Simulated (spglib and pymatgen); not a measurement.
# Er(CuGe)2 in I4/mmm

```cif
data_Cu4Er2Ge4
_chemical_formula_sum 'Er2 Cu4 Ge4'
_space_group_name_H-M_alt 'I4/mmm'
_space_group_IT_number 139
_space_group_name_Hall '-I 4 2'
_cell_length_a 3.99050
_cell_length_b 3.99050
_cell_length_c 10.26568
_cell_angle_alpha 90.000
_cell_angle_beta 90.000
_cell_angle_gamma 90.000
loop_
_atom_site_label
_atom_site_type_symbol
_atom_site_symmetry_multiplicity
_atom_site_Wyckoff_symbol
_atom_site_fract_x
_atom_site_fract_y
_atom_site_fract_z
_atom_site_occupancy
Er1 Er 2 a 0.00000 0.00000 0.00000 1
Cu1 Cu 4 d 0.00000 0.50000 0.25000 1
Ge1 Ge 4 e 0.00000 0.00000 0.38165 1
```

Problem. Do the factor-group analysis of the Γ-point phonons.

Solution. Point group 4/mmm, 5 atoms in the primitive cell, 15 modes. Γ = A1g + B1g + 2Eg + 3A2u + 3Eu. Acoustic: A2u + Eu. IR active: 2A2u + 2Eu. Raman active: A1g + B1g + 2Eg. Silent: none. (Labels as in phonopy's character tables, standard setting.)

Coordinates from mp-5083 of the Materials Project (computed, not measured). (spglib and pymatgen; tolerance 0.01 Å.)
